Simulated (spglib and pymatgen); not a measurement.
# PrGeRu: a form to analyse

The cell below is in an arbitrary setting: basis, origin, orientation and order of atoms are not standard.

```cif
data_Ge2Pr2Ru2
_chemical_formula_sum 'Ge2 Pr2 Ru2'
_space_group_name_H-M_alt 'P 1'
_space_group_IT_number 1
_cell_length_a 8.17563
_cell_length_b 6.10500
_cell_length_c 4.31689
_cell_angle_alpha 45.000
_cell_angle_beta 90.000
_cell_angle_gamma 111.923
loop_
_space_group_symop_operation_xyz
  'x, y, z'
loop_
_atom_site_label
_atom_site_type_symbol
_atom_site_fract_x
_atom_site_fract_y
_atom_site_fract_z
_atom_site_occupancy
Ge1 Ge 0.60956 0.68585 0.04703 1
Ge2 Ge 0.23700 0.81329 0.41959 1
Pr1 Pr 0.73520 0.31149 0.92139 1
Pr2 Pr 0.11136 0.18765 0.54523 1
Ru1 Ru 0.42328 0.49957 0.73331 1
Ru2 Ru 0.42328 0.99957 0.73331 1
```

What is the symmetry of this crystal? Give space group, standard cell and sites.

Tetragonal, point group 4/mmm, Pearson symbol tP6; the primitive cell holds 6 atoms. Sites, in one of the equivalent choices of origin:

Space group P4/nmm, origin choice 1 (No. 129); a = b = 4.317 Å, c = 6.943 Å, α = β = γ = 90.00°

| atom | site | symmetry | x | y | z |
|---|---|---|---|---|---|
| Pr | 2c | 4mm | 0.5000 | 0.0000 | 0.3119 |
| Ge | 2c | 4mm | 0.0000 | 0.5000 | 0.1863 |
| Ru | 2a | -4m2 | 0.0000 | 0.0000 | 0.0000 |

Structure: Materials Project mp-978090, relaxed with DFT. Analysis: spglib and pymatgen, 0.01 Å.
